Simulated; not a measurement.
An unreduced description of a crystal follows.

```
ZrGe
1.0
    3.36484     0.00000     3.36484
    0.00000     3.36484    -3.36484
   -3.36484     3.36484     0.00000
Ge Zr
2 2
Cartesian
 -1.73478   5.66484  -2.60903
  1.63006   2.30000   0.75581
 -0.05236   3.98242  -0.92661
 -0.05236   3.98242   2.43823
```

Find the space group, the conventional cell and the occupied Wyckoff positions.

Cubic, point group m-3m, Pearson symbol cP2, CsCl type structure; the primitive cell holds 2 atoms. Sites, in one of the equivalent choices of origin:

Space group Pm-3m (No. 221); a = b = c = 3.365 Å, α = β = γ = 90.00°

| atom | site | symmetry | x | y | z |
|---|---|---|---|---|---|
| Zr | 1a | m-3m | 0.0000 | 0.0000 | 0.0000 |
| Ge | 1b | m-3m | 0.5000 | 0.5000 | 0.5000 |

The structure was relaxed: r2SCAN, not spin-polarised, no dispersion term. The cell is a decorated prototype, which may or may not be a known phase. By spglib and pymatgen, symprec 0.01 Å.
